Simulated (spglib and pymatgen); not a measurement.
GdTiGe structure problem

```cif
data_Gd2Ge2Ti2
_chemical_formula_sum 'Gd2 Ti2 Ge2'
_space_group_name_H-M_alt 'P 1'
_space_group_IT_number 1
_cell_length_a 4.04816
_cell_length_b 4.04816
_cell_length_c 7.85262
_cell_angle_alpha 90.000
_cell_angle_beta 90.000
_cell_angle_gamma 90.000
loop_
_space_group_symop_operation_xyz
  'x, y, z'
loop_
_atom_site_label
_atom_site_type_symbol
_atom_site_fract_x
_atom_site_fract_y
_atom_site_fract_z
_atom_site_occupancy
Gd1 Gd 0.00000 0.50000 0.35569 1
Gd2 Gd 0.50000 0.00000 0.64431 1
Ti1 Ti 0.50000 0.50000 0.00000 1
Ti2 Ti 0.00000 0.00000 0.00000 1
Ge1 Ge 0.50000 0.00000 0.23084 1
Ge2 Ge 0.00000 0.50000 0.76916 1
```

Problem. Find the space group, the conventional cell and the occupied Wyckoff positions.

Solution. Tetragonal, point group 4/mmm, Pearson symbol tP6; the primitive cell holds 6 atoms. Sites, in one of the equivalent choices of origin:

Space group P4/nmm, origin choice 1 (No. 129); a = 4.048 Å, b = 4.048 Å, c = 7.853 Å, α = 90.00°, β = 90.00°, γ = 90.00°

```csv
atom,site,symmetry,x,y,z
Gd,2c,4mm,0.0000,0.5000,0.3557
Ti,2a,-4m2,0.0000,0.0000,0.0000
Ge,2c,4mm,0.5000,0.0000,0.2308
```

Structure: Materials Project mp-20869, relaxed with DFT. (spglib and pymatgen; tolerance 0.01 Å.)
